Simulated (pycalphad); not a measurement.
Computed with pycalphad from the COST 507 light-alloy database (1999), at 1 atm. The database dates from 1999; later assessments differ in places, in temperatures and in the compounds included. Diffusion is slow at the low end, where real alloys seldom reach equilibrium.

**V-41.2Zr (at.%): equilibrium cooling sequence**

| T (K) | phases above | phases below |
|---|---|---|
| 1701.7 | liquid | bcc + liquid |
| 1552.8 | bcc + liquid | liquid + V2ZR |
| 1510.2 | liquid + V2ZR | bcc + V2ZR |
| 1062.9 | bcc + V2ZR | hcp + V2ZR |

Changes were sought between steps of 50 K, so a narrower field can be missed.

Database names, with the compositions (at.%) that they take in these runs: V2ZR: V 67 Zr 33.
